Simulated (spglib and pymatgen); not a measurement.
Simulated powder pattern, Cu Kα1, λ = 1.54056 Å (kinematic, ideal powder, no thermal factors, no anomalous dispersion; the 14 strongest lines at most, above 1 %, up to 2θ = 90°):

| 2θ (°) | I/Imax (%) |
|---|---|
| 15.55 | 45 |
| 15.61 | 100 |
| 20.15 | 38 |
| 20.28 | 22 |
| 27.13 | 59 |
| 27.24 | 55 |
| 30.05 | 36 |
| 30.13 | 46 |
| 30.27 | 49 |
| 40.96 | 41 |
| 44.18 | 32 |
| 48.08 | 33 |
| 52.70 | 22 |
| 58.40 | 21 |

Q: To which candidate does the pattern belong?
A. CeZr2F11, Ibam (No. 72), a = 7.9092 Å, b = 10.2187 Å, c = 11.1781 Å, α = β = γ = 90.00°
B. K2ZrTe3, P2₁/c (No. 14), a = 9.2287 Å, b = 14.2714 Å, c = 7.0474 Å, α = γ = 90.00°, β = 106.03°
C. K2ZrO3, Pnma (No. 62), a = 5.8843 Å, b = 10.4531 Å, c = 6.9612 Å, α = β = γ = 90.00°
D. K2ZrF6, C2/c (No. 15), a = 6.5426 Å, b = 11.3894 Å, c = 6.9419 Å, α = γ = 90.00°, β = 90.53°

A: D, K2ZrF6, C2/c (No. 15), a = 6.5426 Å, b = 11.3894 Å, c = 6.9419 Å, α = γ = 90.00°, β = 90.53°

Other candidates: K2ZrO3, DFT-relaxed, Materials Project mp-18449; CeZr2F11, DFT-relaxed, Materials Project mp-1213767; K2ZrTe3, DFT-relaxed, Materials Project mp-29602.

The structure is the DFT-relaxed one (GGA, GGA+U or r2SCAN) of Materials Project entry mp-5450. (spglib and pymatgen; tolerance 0.01 Å.)
